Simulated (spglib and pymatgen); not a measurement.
# KMn2O4: a form to analyse

This cell was written in a non-standard basis with a shifted origin.

```
CELL_PARAMETERS angstrom
     -0.44948     3.35439     6.27436
      0.13416     1.69423    -6.27436
     -3.29960     5.04862     0.00000
ATOMIC_POSITIONS crystal
  K  0.48716 0.27515 0.08750
  Mn 0.98716 0.27515 0.58750
  Mn 0.98716 0.27515 0.08750
  O  0.28227 0.73482 0.55060
  O  0.69205 0.81548 0.62440
  O  0.25184 0.69345 0.11297
  O  0.72248 0.85685 0.06203
```

### Question
Find the space group, the conventional cell and the occupied Wyckoff positions.

### Answer
Triclinic, point group -1, Pearson symbol aP7; the primitive cell holds 7 atoms. Sites, in one of the equivalent choices of origin:

Space group P-1 (No. 2); a = 2.9843 Å, b = 5.0585 Å, c = 6.5005 Å, α = 105.00°, β = 91.18°, γ = 93.57°

```csv
atom,site,symmetry,x,y,z
K,1f,-1,0.5000,0.0000,0.5000
Mn,1a,-1,0.0000,0.0000,0.0000
Mn,1e,-1,0.5000,0.5000,0.0000
O,2i,1,0.5255,0.2098,0.1536
O,2i,1,0.0369,0.2582,0.8354
```

Structure: Materials Project mp-1003314, relaxed with DFT. Worked out with spglib and pymatgen to 0.01 Å.
